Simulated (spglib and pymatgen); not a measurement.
Simulated powder pattern, Fe Kα, λ = 1.93735 Å (kinematic, ideal powder, no thermal factors, no anomalous dispersion; the 14 strongest lines at most, above 1 %, up to 2θ = 90°):

```csv
2θ (°),I/Imax (%)
50.07,100
73.51,17
```

**Question.** Which structure gives this pattern?
(A) ReP3, Pnma (No. 62), a = 15.3663 Å, b = 3.1485 Å, c = 5.1249 Å, α = β = γ = 90.00°
(B) TaS2, R-3m, hexagonal axes (No. 166), a = b = 3.3834 Å, c = 19.0542 Å, α = β = 90.00°, γ = 120.00°
(C) ReF7, P-1 (No. 2), a = 5.0583 Å, b = 5.0961 Å, c = 9.1488 Å, α = 91.07°, β = 93.16°, γ = 114.33°
(D) Ta3Re, Fm-3m (No. 225), a = b = c = 6.4750 Å, α = β = γ = 90.00°

**Answer.** D, Ta3Re, Fm-3m (No. 225), a = b = c = 6.4750 Å, α = β = γ = 90.00°

Other candidates: ReP3, DFT-relaxed, Materials Project mp-1188155; TaS2, DFT-relaxed, Materials Project mp-555037; ReF7, DFT-relaxed, Materials Project mp-643265.

Structure: Materials Project mp-1187203, relaxed with DFT. Worked out with spglib and pymatgen to 0.01 Å.
